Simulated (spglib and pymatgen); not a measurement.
## Ce2ZnSb4 structure problem

```yaml
crystal:
  lattice:
    - [4.40243, 0.00000, 0.00000]
    - [0.00000, 4.40243, 0.00000]
    - [0.00000, 0.00000, 10.05172]
  atoms:
    - { symbol: Ce, position: [0.50000, 0.00000, 0.24893] }
    - { symbol: Ce, position: [0.00000, 0.50000, 0.75107] }
    - { symbol: Zn, position: [0.50000, 0.50000, 0.00000] }
    - { symbol: Sb, position: [0.50000, 0.50000, 0.50000] }
    - { symbol: Sb, position: [0.00000, 0.00000, 0.50000] }
    - { symbol: Sb, position: [0.50000, 0.00000, 0.84829] }
    - { symbol: Sb, position: [0.00000, 0.50000, 0.15171] }
```

**Question.** Convert this structure to an XYZ file.

**Answer.** 
```xyz
7
Lattice="4.4024 0.0000 0.0000 0.0000 4.4024 0.0000 0.0000 0.0000 10.0517" Properties=species:S:1:pos:R:3 pbc="T T T"
Ce     2.2012     0.0000     2.5022
Ce     0.0000     2.2012     7.5495
Zn     2.2012     2.2012     0.0000
Sb     2.2012     2.2012     5.0259
Sb     0.0000     0.0000     5.0259
Sb     2.2012     0.0000     8.5268
Sb     0.0000     2.2012     1.5249
```

The structure is the DFT-relaxed one (GGA, GGA+U or r2SCAN) of Materials Project entry mp-1226796. By spglib and pymatgen, symprec 0.01 Å.
